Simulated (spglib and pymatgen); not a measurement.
Simulated powder pattern, Co Kα, λ = 1.79026 Å (kinematic, ideal powder, no thermal factors, no anomalous dispersion; the 14 strongest lines at most, above 1 %, up to 2θ = 90°):

```
2θ (°)  I/Imax (%)
------  ----------
21.84           32
36.04          100
42.54           17
44.53          4.1
51.89           30
56.95          6.7
64.81           39
69.28          6.4
76.45           19
80.65          6.5
87.55           19
```

Question: Pick the candidate that matches the pattern.
A. Ba2NaReO6, Fm-3m (No. 225), a = b = c = 8.4213 Å, α = β = γ = 90.00°
B. Ba2MgReO6, Fm-3m (No. 225), a = b = c = 8.1832 Å, α = β = γ = 90.00°
C. Ba2SmReO6, Fm-3m (No. 225), a = b = c = 8.5715 Å, α = β = γ = 90.00°
D. Ba2TmReO6, Fm-3m (No. 225), a = b = c = 8.4117 Å, α = β = γ = 90.00°

Answer: B, Ba2MgReO6, Fm-3m (No. 225), a = b = c = 8.1832 Å, α = β = γ = 90.00°

Other candidates: Ba2NaReO6, DFT-relaxed, Materials Project mp-6798; Ba2TmReO6, DFT-relaxed, Materials Project mp-13934; Ba2SmReO6, DFT-relaxed, Materials Project mp-13929.

Coordinates from mp-22441 of the Materials Project (computed, not measured). (spglib and pymatgen; tolerance 0.01 Å.)
